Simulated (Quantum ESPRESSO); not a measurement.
**Quadrupole interaction in NaInH8(NF3)2 (changed cell)**

```xyz
18
Lattice="0.0000 4.3399 4.4714 4.3399 0.0000 4.4714 4.3399 4.3399 0.0000" Properties=species:S:1:pos:R:3 pbc="T T T"
Na     0.0000     0.0000     0.0000
In     4.3399     4.3399     4.4714
H      2.7646     2.7646     1.6429
H      5.9151     5.9151     7.2998
H      5.9151     7.1045     6.1143
H      2.7646     1.5752     2.8285
H      1.5752     1.5752     1.6429
H      7.1045     7.1045     7.2998
H      7.1045     5.9151     6.1143
H      1.5752     2.7646     2.8285
N      2.1699     2.1699     2.2357
N      6.5098     6.5098     6.7071
F      4.3399     4.3399     2.3363
F      4.3399     4.3399     6.6065
F      2.2373     4.3399     4.4714
F      6.4424     4.3399     4.4714
F      4.3399     2.2373     4.4714
F      4.3399     6.4424     4.4714
```
The cell was made here from a computed Materials Project entry: strained by +2 % along the cube axis and by -1 % across it, atoms relaxed (PBE without dispersion, pw.x of a modified build of Quantum ESPRESSO, symmetry kept). The parent is NaInH8(NF3)2 in Fm-3m; whether this form has been observed was not checked. Stability against distortions was not tested.

Principal values are ordered |Vxx| ≤ |Vyy| ≤ |Vzz|, η = (Vxx − Vyy)/Vzz, and C_Q = eQVzz/h is given by its size. Cores are frozen. Against all-electron runs on small test molecules, this scheme's |Vzz| missed by −17 % on In, −3 to +1 % on H, −6 to +4 % (−29 % in KF) on F. Na had no test against all-electron runs. Spin–orbit coupling is left out, a limit on In. The structure is static (0 K, no zero-point motion).

Quadrupole moments taken as inputs (sizes, barn, from the tables of PySCF and pymatgen): ²³Na 0.104, ¹¹⁵In 0.77, ²H 0.00286, ¹⁴N 0.0204.

Task: What do the calculations give at each independent site (field gradients by the PAW reconstruction of the field gradient on a scalar-relativistic PBE ground state (Quantum ESPRESSO, JTH datasets), 30 Ha, k-mesh 5×5×5 through Γ)?

Result: 
```
site                           site symmetry  Vzz (10²¹ V/m²)   η_Q        ∣C_Q∣ (MHz)
-----------------------------  -------------  ---------------  ----  -----------------
Na (atom 1)                            4/mmm             0.59  0.00        1.47 (²³Na)
In (atom 2)                            4/mmm             2.05  0.00       38.3 (¹¹⁵In)
H (atoms 3, 4, 5, 6, 7, 8, …)              m             3.08  0.01          0.21 (²H)
N (atoms 11, 12)                        -4m2        under 0.2     –  under 0.096 (¹⁴N)
F1 (atoms 13, 14)                        4mm             8.02  0.00                  –
F2 (atoms 15, 16, 17, 18)                m2m             8.14  0.05                  –
```
